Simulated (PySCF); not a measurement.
Gas-phase reaction: c-Si3H6 + C5H8 (cyclic) + 4 CH4 = 3 (CH3)3SiH

Computed with PySCF and rigid-rotor harmonic-oscillator thermochemistry at 1 bar. † marks an energy on the PBE0/def2-TZVP geometry and frequencies. MP2 and CCSD(T) freeze the core. All species are closed-shell singlets. c-Si3H6: computed as isolated molecules; such fragments, hydroxides, amides, oligomers or adducts are transient or little studied in the gas. MP2 isn't extrapolated to the basis-set limit. CCSD(T) isn't extrapolated to the basis-set limit.

r2SCAN/def2-TZVP† gives ΔH°(298 K) = -447 kJ.

Question: What do CCSD(T)/def2-SVP†, PBE0/def2-SVP†, MP2/def2-SVP† give?

Answer: CCSD(T)/def2-SVP†: -373 kJ; PBE0/def2-SVP†: -404 kJ; MP2/def2-SVP†: -409 kJ. For scale, ΔH°(298 K) is -447 kJ at this level, -474 kJ at ωB97M-V/def2-TZVP†, and runs from -474 to -207 kJ over the 18 levels computed.
